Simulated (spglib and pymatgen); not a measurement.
## Nb$_{3}$Pd in Cmmm

Space group Cmmm (No. 65); a = 3.4452 Å, b = 4.4347 Å, c = 9.0767 Å, α = β = γ = 90.00°

```
atom  site  symmetry       x       y       z
----  ----  --------  ------  ------  ------
Nb      4l       mm2  0.0000  0.5000  0.2398
Nb      2d       mmm  0.5000  0.5000  0.5000
Pd      2a       mmm  0.0000  0.0000  0.0000
```

The cell is strained by +2 % along [100]; perpendicular directions and fractional coordinates are kept.

What space group results, and how do the sites split?

Orthorhombic, point group mmm (order 8, from 8), Pearson symbol oS8. Sites in one of the equivalent settings:

Space group Cmmm (No. 65); a = 3.514 Å, b = 4.435 Å, c = 9.077 Å, α = β = γ = 90.00°

```
atom  site  symmetry       x       y       z
----  ----  --------  ------  ------  ------
Nb      4l       mm2  0.0000  0.5000  0.2398
Nb      2d       mmm  0.5000  0.5000  0.5000
Pd      2a       mmm  0.0000  0.0000  0.0000
```

Structure: Materials Project mp-1220635, relaxed with DFT. (spglib and pymatgen; tolerance 0.01 Å.)
